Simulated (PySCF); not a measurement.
Gas-phase reaction: 2 GeH3F = GeH2 + 2 F + GeH4

Method: PySCF energies plus ideal-gas RRHO corrections (1 bar). † marks an energy on the PBE0/def2-TZVP geometry and frequencies; other levels use their own. MP2 and CCSD(T) freeze the core. 6-31G* has spherical d functions here. Open shells (unrestricted): F (multiplicity 2); the rest are closed-shell singlets. Spin-orbit splitting is ignored; it lowers the true energy and changes the entropy of F. B3LYP is the form with VWN-RPA correlation. Ge: all electrons, no relativistic terms. GeH2: computed as isolated molecules; such fragments, hydroxides, amides, oligomers or adducts are transient or little studied in the gas. MP2 isn't extrapolated to the basis-set limit. CCSD(T) isn't extrapolated to the basis-set limit.

MP2/def2-SVP† gives ΔH°(298 K) = 957 kJ.

**Question.** What do PBE/def2-SVP, CCSD(T)/def2-TZVPP†, B3LYP/6-31G* give?

**Answer.** PBE/def2-SVP: 972 kJ; CCSD(T)/def2-TZVPP†: 938 kJ; B3LYP/6-31G*: 903 kJ. For scale, ΔH°(298 K) is 957 kJ at this level, 943 kJ at ωB97M-V/def2-TZVP†, and runs from 660 to 1125 kJ over the 20 levels computed.
